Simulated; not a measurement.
## GaAs(1−x)N(x) (zinc blende start): ordered cells across the composition range

Aim: how do volume and zone-centre modes change with x in GaAs(1−x)N(x) (zinc blende start)?

Main program and level: unnamed code; DFT LDA, scalar-relativistic, plane waves, PAW; PAW set soft_1.

Most raw output is cut from this account.

## 1. Starting point

Symmetry: F-43m, No. 216, cubic system. The conventional cell has a = 5.650 Å, b = 5.650 Å, c = 5.650 Å, α = 90.00°, β = 90.00°, γ = 90.00°. Nearest to Ga lie 4 As at 2.45 Å. Nearest to As lie 4 Ga at 2.45 Å. Farther neighbours are not listed.

## 2. First relaxation: x = 0

The cell for x = 0 and its atoms are relaxed from a typed start.

File input.yaml:

```yaml
crystal:
  lattice:
    - [5.65, 0.0, 0.0]
    - [0.0, 5.65, 0.0]
    - [0.0, 0.0, 5.65]
  atoms:
    - { symbol: Ga, position: [0.0, 0.0, 0.0] }
    - { symbol: Ga, position: [0.5, 0.5, 0.0] }
    - { symbol: Ga, position: [0.5, 0.0, 0.5] }
    - { symbol: Ga, position: [0.0, 0.5, 0.5] }
    - { symbol: As, position: [0.25, 0.25, 0.25] }
    - { symbol: As, position: [0.75, 0.75, 0.25] }
    - { symbol: As, position: [0.75, 0.25, 0.75] }
    - { symbol: As, position: [0.25, 0.75, 0.75] }
kpoints:
  mp_grid: { grid: [6, 6, 6], shift: [0.5, 0.5, 0.5] }
hamiltonian:
  xc: lda
  pseudopotentials: { kind: paw, paw: { folder: soft_1 }, xc_functional: pbe }
scf:
  occupations: { method: gaussian, width: 0.02 }
output:
  forces: true
  stress: true
  eigenvalues: true
relax:
  adjacent_minimum: "off"
  f_tol: 0.004
  max_steps: 80
  cell: { stress_tol: 0.04 }
```

Started as:

```
dft run input.yaml --threads 4 --pin off --max-ram 16384MiB --backend cpu --events-out ev --progress --plain --runs-dir out
```

The job ended after 17 s (4 threads of Arm Neoverse V1, shared host; peak memory 0.56 GiB).

The steps of the relaxation:

```tsv
step	energy less that of the first step (eV)	largest force component (eV/Å)	pressure (GPa)	volume (Å³)
1	0.0000	0.0000	-1.74	180.36
2	-0.0249	0.0000	-0.23	176.48
3	-0.0253	0.0000	0.01	175.91
4*	-0.0246	0.0000	0.01	175.91
```

Relaxation steps marked * repeat the geometry before them on a plane-wave basis chosen anew for their cell, so energy and pressure can jump there.

The run keeps the 96 symmetry operations that it works with, so distortions that break them were not tested.

```tsv
conventional cell, symmetrised	before	after	change
a (Å)	5.650	5.603	-0.8 %
b (Å)	5.650	5.603	-0.8 %
c (Å)	5.650	5.603	-0.8 %
volume (Å³/atom)	22.55	21.99	-2.5 %
```

This step gave:

| Item | Value |
| --- | --- |
| pressure | 0.009980 GPa |
| gap on the k-mesh | 1.103 eV |
| volume per atom | 21.99 Å³ |

The relaxation ends at 21.99 Å³/atom.

The cell shrank by 2.5 % in volume.

## 3. Relaxation of a member: x = 0

The relaxation for x = 0 is finished with tight tolerances.

input.yaml, the sections that differ from step 2:

```yaml
crystal:
  lattice:
    - [5.6031253946, 0.0, 0.0]
    - [0.0, 5.6031253946, 0.0]
    - [0.0, 0.0, 5.6031253946]
  atoms:
    - { symbol: Ga, position: [0.0, 0.0, 0.0] }
    - { symbol: Ga, position: [0.5, 0.5, 0.0] }
    - { symbol: Ga, position: [0.5, 0.0, 0.5] }
    - { symbol: Ga, position: [0.0, 0.5, 0.5] }
    - { symbol: As, position: [0.25, 0.25, 0.25] }
    - { symbol: As, position: [0.75, 0.75, 0.25] }
    - { symbol: As, position: [0.75, 0.25, 0.75] }
    - { symbol: As, position: [0.25, 0.75, 0.75] }
scf:
  occupations: { method: fixed }
relax:
  adjacent_minimum: "off"
  f_tol: 0.001
  max_steps: 60
  cell: { stress_tol: 0.01 }
# kpoints, hamiltonian, output: as in step 2
```

The job ended after 12 s (4 threads; peak memory 0.55 GiB; 48 s of CPU time).

Little changed from the start: no atom moved by 0.005 Å and no cell edge by 0.1 %.

The forces vanish by symmetry.

## 4. Zone-centre modes of the member: x = 0

The zone-centre modes follow for x = 0. This cell is a multiple of the primitive cell of the parent lattice, whose zone-edge modes fold onto its centre.

input.yaml, the sections that differ from step 3:

```yaml
crystal:
  lattice:
    - [5.6033405071, 0.0, 0.0]
    - [0.0, 5.6033405071, 0.0]
    - [0.0, 0.0, 5.6033405071]
  atoms:
    - { symbol: Ga, position: [0.0, 0.0, 0.0] }
    - { symbol: Ga, position: [0.5, 0.5, 0.0] }
    - { symbol: Ga, position: [0.5, 0.0, 0.5] }
    - { symbol: Ga, position: [0.0, 0.5, 0.5] }
    - { symbol: As, position: [0.25, 0.25, 0.25] }
    - { symbol: As, position: [0.75, 0.75, 0.25] }
    - { symbol: As, position: [0.75, 0.25, 0.75] }
    - { symbol: As, position: [0.25, 0.75, 0.75] }
output:
  eigenvalues: true
phonons:
  method: dfpt
# kpoints, hamiltonian, scf: as in step 3
# relax: removed
```

The job ended after 99 s (4 threads; peak memory 2.5 GiB).

Numbers from this step:

| Item | Value |
| --- | --- |
| sum-rule residual before enforcement | 6.83e-5 eV/Å² |
| highest mode at the zone centre of this cell (no LO-TO term) | 268.7 cm⁻¹ |
| lowest mode at the zone centre of this cell, translations apart | 75.38 cm⁻¹ |

Without the LO-TO term. Patterns of degenerate modes are one choice out of their space. Modes at Γ, with each element's share of the kinetic energy:

```tsv
mode	frequency (cm⁻¹)	Ga %	As %
1	0.0	48	52
2	0.0	48	52
3	0.0	48	52
4	75.4	56	44
5	75.4	56	44
6	75.4	56	44
7	75.4	56	44
8	75.4	56	44
9	75.4	56	44
10	220.8	0	100
11	220.8	0	100
12	220.8	0	100
13	236.0	100	0
14	236.0	100	0
15	236.0	100	0
16	253.6	44	56
17	253.6	44	56
18	253.6	44	56
19	253.6	44	56
20	253.6	44	56
21	253.6	44	56
22	268.7	52	48
23	268.7	52	48
24	268.7	52	48
```

Displacements in mode 6 (75.4 cm⁻¹), the largest set to 1:
```
Ga1  0.94 -0.91 -0.29
Ga2  0.06  0.57  0.29
Ga3 -0.06  0.91  0.32
Ga4 -0.94 -0.57 -0.32
As5 -0.13  0.17 -0.25
As6 -0.16  0.68  0.25
As7  0.16 -0.17  1.00
As8  0.13 -0.68 -1.00
```

Displacements in mode 23 (268.7 cm⁻¹), the largest set to 1:
```
Ga1  0.01  0.70  1.00
Ga2  0.01  0.70  1.00
Ga3  0.01  0.70  1.00
Ga4  0.01  0.70  1.00
As5 -0.01 -0.65 -0.93
As6 -0.01 -0.65 -0.93
As7 -0.01 -0.65 -0.93
As8 -0.01 -0.65 -0.93
```

Without the field, and with the three translations set apart, the lowest mode of the cell is real, 75.4 cm⁻¹, and the highest lies at 268.7 cm⁻¹.

## 5. First relaxation: x = 1

The cell for x = 1 and its atoms are relaxed from a typed start.

System of this step: GaN. The structure is cubic, space group F-43m (No. 216). Conventional cell: a = 4.500 Å, b = 4.500 Å, c = 4.500 Å, α = 90.00°, β = 90.00°, γ = 90.00°. Nearest to N lie 4 Ga at 1.95 Å. Nearest to Ga lie 4 N at 1.95 Å. Farther neighbours and most contacts between anions are not listed.

File input.yaml:

```yaml
crystal:
  lattice:
    - [4.5, 0.0, 0.0]
    - [0.0, 4.5, 0.0]
    - [0.0, 0.0, 4.5]
  atoms:
    - { symbol: "N", position: [0.25, 0.25, 0.25] }
    - { symbol: "N", position: [0.75, 0.75, 0.25] }
    - { symbol: "N", position: [0.75, 0.25, 0.75] }
    - { symbol: "N", position: [0.25, 0.75, 0.75] }
    - { symbol: Ga, position: [0.0, 0.0, 0.0] }
    - { symbol: Ga, position: [0.5, 0.5, 0.0] }
    - { symbol: Ga, position: [0.5, 0.0, 0.5] }
    - { symbol: Ga, position: [0.0, 0.5, 0.5] }
kpoints:
  mp_grid: { grid: [6, 6, 6], shift: [0.5, 0.5, 0.5] }
hamiltonian:
  xc: lda
  pseudopotentials: { kind: paw, paw: { folder: soft_1 }, xc_functional: pbe }
scf:
  occupations: { method: gaussian, width: 0.02 }
output:
  forces: true
  stress: true
  eigenvalues: true
relax:
  adjacent_minimum: "off"
  f_tol: 0.004
  max_steps: 80
  cell: { stress_tol: 0.04 }
```

The job ended after 9 s (4 threads; peak memory 0.38 GiB; 33 s of CPU time).

The steps of the relaxation:

```tsv
step	energy less that of the first step (eV)	largest force component (eV/Å)	pressure (GPa)	volume (Å³)
1	0.0000	0.0000	-5.68	91.12
2	-0.0447	0.0000	-2.28	89.49
3	-0.0545	0.0000	0.12	88.42
4	-0.0544	0.0000	0.00	88.47
5*	-0.0491	0.0000	-0.10	88.47
6	-0.0492	0.0000	0.00	88.43
7*	-0.0492	0.0000	0.00	88.43
```

Relaxation steps marked * repeat the geometry before them on a plane-wave basis chosen anew for their cell, so energy and pressure can jump there.

Forces are held to the 96 operations that the run works with; a distortion that breaks them can't arise in this run.

```tsv
conventional cell, symmetrised	before	after	change
a (Å)	4.500	4.455	-1.0 %
b (Å)	4.500	4.455	-1.0 %
c (Å)	4.500	4.455	-1.0 %
volume (Å³/atom)	11.39	11.05	-3.0 %
```

Final coordinates:

```xyz
8
Lattice="4.4552 0.0000 0.0000 0.0000 4.4552 0.0000 0.0000 0.0000 4.4552" Properties=species:S:1:pos:R:3 pbc="T T T"
N     1.1138    1.1138    1.1138
N     3.3414    3.3414    1.1138
N     3.3414    1.1138    3.3414
N     1.1138    3.3414    3.3414
Ga    0.0000    0.0000    0.0000
Ga    2.2276    2.2276    0.0000
Ga    2.2276    0.0000    2.2276
Ga    0.0000    2.2276    2.2276
```

The relaxation ends at 11.05 Å³/atom.

## 6. Relaxation of a member: x = 1

The relaxation for x = 1 is finished with tight tolerances.

input.yaml, the sections that differ from step 5:

```yaml
crystal:
  lattice:
    - [4.4552064637, 0.0, 0.0]
    - [0.0, 4.4552064637, 0.0]
    - [0.0, 0.0, 4.4552064637]
  atoms:
    - { symbol: "N", position: [0.25, 0.25, 0.25] }
    - { symbol: "N", position: [0.75, 0.75, 0.25] }
    - { symbol: "N", position: [0.75, 0.25, 0.75] }
    - { symbol: "N", position: [0.25, 0.75, 0.75] }
    - { symbol: Ga, position: [0.0, 0.0, 0.0] }
    - { symbol: Ga, position: [0.5, 0.5, 0.0] }
    - { symbol: Ga, position: [0.5, 0.0, 0.5] }
    - { symbol: Ga, position: [0.0, 0.5, 0.5] }
scf:
  occupations: { method: fixed }
relax:
  adjacent_minimum: "off"
  f_tol: 0.001
  max_steps: 60
  cell: { stress_tol: 0.01 }
# kpoints, hamiltonian, output: as in step 5
```

It took 3.1 s on 4 threads; peak memory 0.36 GiB.

Little changed from the start: no atom moved by 0.005 Å and no cell edge by 0.1 %.

The forces vanish by symmetry.

## 7. Zone-centre modes of the member: x = 1

The zone-centre modes follow for x = 1. This cell is a multiple of the primitive cell of the parent lattice, whose zone-edge modes fold onto its centre.

Edit input.yaml of step 6 so:

```diff
@@ -22,9 +22,4 @@
 output:
-  forces: true
-  stress: true
   eigenvalues: true
-relax:
-  adjacent_minimum: "off"
-  f_tol: 0.001
-  max_steps: 60
-  cell: { stress_tol: 0.01 }
+phonons:
+  method: dfpt
```

It took 28 s on 4 threads; peak memory 1.1 GiB; 1.8 min of CPU time.

Without the LO-TO term. Patterns of degenerate modes are one choice out of their space. Modes at Γ, with each element's share of the kinetic energy:

```tsv
mode	frequency (cm⁻¹)	N %	Ga %
1	0.0	17	83
2	0.0	17	83
3	0.0	17	83
4	193.3	7	93
5	193.3	7	93
6	193.3	7	93
7	193.3	7	93
8	193.3	7	93
9	193.3	7	93
10	346.7	0	100
11	346.7	0	100
12	346.7	0	100
13	552.5	83	17
14	552.5	83	17
15	552.5	83	17
16	615.8	93	7
17	615.8	93	7
18	615.8	93	7
19	615.8	93	7
20	615.8	93	7
21	615.8	93	7
22	688.6	100	0
23	688.6	100	0
24	688.6	100	0
```

Without the field, and with the three translations set apart, the lowest mode of the cell is real, 193 cm⁻¹, and the highest lies at 688.6 cm⁻¹.

## 8. First relaxation: x = 0.5

The cell for x = 0.5 and its atoms are relaxed from a typed start.

System of this step: Ga2AsN. Symmetry: P-4m2, No. 115, tetragonal system. Conventional cell: a = 3.589 Å, b = 3.589 Å, c = 5.075 Å, α = 90.00°, β = 90.00°, γ = 90.00°. N has 4 Ga at 2.20 Å nearest. Ga has 2 As at 2.20 Å and 2 N at 2.20 Å nearest. Nearest to As lie 4 Ga at 2.20 Å. Farther neighbours and most contacts between anions are not listed.

File input.yaml:

```yaml
crystal:
  lattice:
    - [5.075, 0.0, 0.0]
    - [0.0, 5.075, 0.0]
    - [0.0, 0.0, 5.075]
  atoms:
    - { symbol: "N", position: [0.25, 0.25, 0.25] }
    - { symbol: "N", position: [0.75, 0.75, 0.25] }
    - { symbol: Ga, position: [0.0, 0.0, 0.0] }
    - { symbol: Ga, position: [0.5, 0.5, 0.0] }
    - { symbol: Ga, position: [0.5, 0.0, 0.5] }
    - { symbol: Ga, position: [0.0, 0.5, 0.5] }
    - { symbol: As, position: [0.75, 0.25, 0.75] }
    - { symbol: As, position: [0.25, 0.75, 0.75] }
kpoints:
  mp_grid: { grid: [6, 6, 6], shift: [0.5, 0.5, 0.5] }
hamiltonian:
  xc: lda
  pseudopotentials: { kind: paw, paw: { folder: soft_1 }, xc_functional: pbe }
scf:
  occupations: { method: gaussian, width: 0.02 }
output:
  forces: true
  stress: true
  eigenvalues: true
relax:
  adjacent_minimum: "off"
  f_tol: 0.004
  max_steps: 80
  cell: { stress_tol: 0.04 }
```

It took 34 s on 4 threads; peak memory 0.5 GiB; 2.2 min of CPU time.

Step by step:

```tsv
step	energy less that of the first step (eV)	largest force component (eV/Å)	pressure (GPa)	volume (Å³)
1	0.0000	4.9560	4.43	130.71
2	-2.3679	1.2792	-0.41	128.99
3	-2.5719	0.1194	0.77	126.32
4	-2.5841	0.0805	0.03	127.23
5	-2.5851	0.0138	-0.04	127.24
6	-2.5851	0.0004	0.00	127.20
7*	-2.5823	0.0004	-0.03	127.20
```

Relaxation steps marked * repeat the geometry before them on a plane-wave basis chosen anew for their cell, so energy and pressure can jump there.

The run keeps the 16 symmetry operations that it works with, so distortions that break them were not tested.

```tsv
cell as run	before	after	change
a (Å)	5.075	5.025	-1.0 %
b (Å)	5.075	5.025	-1.0 %
c (Å)	5.075	5.037	-0.7 %
volume (Å³/atom)	16.34	15.90	-2.7 %
```

The atoms that moved most (Å, as changes of fractional coordinates times the final cell):

```tsv
atom	dx	dy	dz	length
Ga4	0.000	0.000	0.269	0.269
Ga3	0.000	0.000	0.269	0.269
Ga6	0.000	0.000	-0.269	0.269
Ga5	0.000	0.000	-0.269	0.269
```

Final coordinates:

```
N Ga As
1.0
     5.02507    0.00000    0.00000
     0.00000    5.02507    0.00000
     0.00000    0.00000    5.03741
N Ga As
2 4 2
Direct
  0.25000 0.25000 0.25000
  0.75000 0.75000 0.25000
  0.00000 0.00000 0.05343
  0.50000 0.50000 0.05343
  0.50000 0.00000 0.44657
  0.00000 0.50000 0.44657
  0.75000 0.25000 0.75000
  0.25000 0.75000 0.75000
```

The relaxation ends at 15.90 Å³/atom.

The cell shrank by 2.7 % in volume. First to last step the energy falls by 2.582 eV, across changes of basis; the largest move, 0.27 Å, is that of Ga3 and 3 other atoms alike.

## 9. Relaxation of a member: x = 0.5

The relaxation for x = 0.5 is finished with tight tolerances.

input.yaml, the sections that differ from step 8:

```yaml
crystal:
  lattice:
    - [5.0250707899, 0.0, 0.0]
    - [0.0, 5.0250707899, 0.0]
    - [0.0, 0.0, 5.0374138929]
  atoms:
    - { symbol: "N", position: [0.25, 0.25, 0.25] }
    - { symbol: "N", position: [0.75, 0.75, 0.25] }
    - { symbol: Ga, position: [0.0, 0.0, 0.0534273597] }
    - { symbol: Ga, position: [0.5, 0.5, 0.0534273597] }
    - { symbol: Ga, position: [0.5, 0.0, 0.4465726403] }
    - { symbol: Ga, position: [0.0, 0.5, 0.4465726403] }
    - { symbol: As, position: [0.75, 0.25, 0.75] }
    - { symbol: As, position: [0.25, 0.75, 0.75] }
relax:
  adjacent_minimum: "off"
  f_tol: 0.001
  max_steps: 60
  cell: { stress_tol: 0.01 }
# kpoints, hamiltonian, scf, output: as in step 8
```

Wall time 17 s (4 threads); peak memory 0.49 GiB.

Little changed from the start: no atom moved by 0.005 Å and no cell edge by 0.1 %.

The largest force component left is 0.018 meV/Å.

## 10. Modes of this member: x = 0.5

The zone-centre modes follow for x = 0.5. This cell is a multiple of the primitive cell of the parent lattice, whose zone-edge modes fold onto its centre.

input.yaml, the sections that differ from step 9:

```yaml
crystal:
  lattice:
    - [5.0243169539, 0.0, 0.0]
    - [0.0, 5.0243169539, 0.0]
    - [0.0, 0.0, 5.0374273754]
  atoms:
    - { symbol: "N", position: [0.25, 0.25, 0.25] }
    - { symbol: "N", position: [0.75, 0.75, 0.25] }
    - { symbol: Ga, position: [0.0, 0.0, 0.0534255156] }
    - { symbol: Ga, position: [0.5, 0.5, 0.0534255156] }
    - { symbol: Ga, position: [0.5, 0.0, 0.4465744844] }
    - { symbol: Ga, position: [0.0, 0.5, 0.4465744844] }
    - { symbol: As, position: [0.75, 0.25, 0.75] }
    - { symbol: As, position: [0.25, 0.75, 0.75] }
output:
  eigenvalues: true
phonons:
  method: dfpt
# kpoints, hamiltonian, scf: as in step 9
# relax: removed
```

Wall time 3.5 min (4 threads); peak memory 2.6 GiB.

Without the LO-TO term. Patterns of degenerate modes are one choice out of their space. The modes at Γ (shares of kinetic energy by element, %):

```tsv
mode	frequency (cm⁻¹)	N %	Ga %	As %
1	0.0	6	61	33
2	0.0	6	61	33
3	0.0	6	61	33
4	96.2	0	54	46
5	107.7	4	74	21
6	107.7	4	74	21
7	108.8	1	60	39
8	108.8	1	60	39
9	122.6	4	96	0
10	210.6	0	35	65
11	253.8	0	100	0
12	262.3	0	100	0
13	282.6	0	100	0
14	285.2	0	39	61
15	285.2	0	39	61
16	290.5	0	46	54
17	290.8	0	54	46
18	290.8	0	54	46
19	417.3	89	10	0
20	417.3	89	10	0
21	453.8	96	4	0
22	466.3	99	1	0
23	466.3	99	1	0
24	468.0	94	4	2
```

Displacements in mode 4 (96.2 cm⁻¹), the largest set to 1:
```
N1   0.00  0.00  0.00
N2   0.00  0.00  0.00
Ga3 -0.56  0.56  0.00
Ga4  0.56 -0.56  0.00
Ga5 -0.56 -0.56  0.00
Ga6  0.56  0.56  0.00
As7  0.00  0.00 -1.00
As8  0.00  0.00  1.00
```

Displacements in mode 13 (282.6 cm⁻¹), the largest set to 1:
```
N1   0.00  0.00  0.00
N2   0.00  0.00  0.00
Ga3 -1.00  1.00  0.00
Ga4  1.00 -1.00  0.00
Ga5  1.00  1.00  0.00
Ga6 -1.00 -1.00  0.00
As7  0.00  0.00  0.00
As8  0.00  0.00  0.00
```

With the three translations set apart, the lowest mode of the cell is real, 96.2 cm⁻¹, and the highest lies at 468.0 cm⁻¹.

## 11. All members side by side

The members are set side by side, also those not shown above.

One ordering for each x; the mixing energy is counted from the straight line between the two end members. Cells along the composition range:

```tsv
x	space group	mixing energy (meV/atom)	volume (Å³/atom)	first cell vector (Å)	third cell vector (Å)
0	F-43m	0	21.99	5.603	5.603
0.25	P-43m	206.6	18.76	5.314	5.314
0.5	P-4m2	329	15.89	5.024	5.037
0.75	P-43m	297.4	13.4	4.751	4.751
1	F-43m	0	11.05	4.455	4.455
```

Levels at the zone centre of the cell, translations apart; modes folded in from the zone edge are among them, so a column need not follow one mode. Zone-centre values along the composition range:

```tsv
x	lowest level (cm⁻¹)	highest level (cm⁻¹)
0	75.38	268.7
0.25	86.35	443.7
0.5	96.19	468
0.75	132.4	531
1	193.3	688.6
```

## 12. Outcome

| Item | Value |
| --- | --- |
| members | 5 |
| highest level (no LO-TO term), x = 0 | 268.7 cm⁻¹ |
| highest level (no LO-TO term), x = 1 | 688.6 cm⁻¹ |

**Reading.** The volume departs from the straight line between the end members by at most -3.80 %, at x = 0.5. The mixing energy is largest in size at x = 0.5, +329.0 meV/atom, so these ordered cells lie above the separated end members at zero temperature. A cell of 8 atoms repeats one ordering, while a real alloy is disordered, so its lines broaden and gaps and mixing energies differ. These are harmonic frequencies at zero temperature: anharmonic shifts, linewidths and thermal expansion are left out. With no gap, or one that is small against the smearing, the frequencies hang on the k mesh and the smearing, most of all near Kohn anomalies. A semilocal functional can close a gap that the real compound would have, so the metallic treatment may be an artefact of the level. The PAW files were made for PBE; the program adapts parts of them to the functional of the run, but their partial waves stay those of PBE, an approximation that was not tested in this session. The k mesh is shifted off Γ, so the gap on the mesh misses a band edge that lies there.

[Logs are printed without paths, hosts, clocks, repeated set-up lines and the standing remarks that a program may print on its own settings, such as how far it seeks lower states.]

[Hosts, paths, dates, database ids (printed as entryN), source tags and the programs' standing remarks are cut or masked in the printed files.]
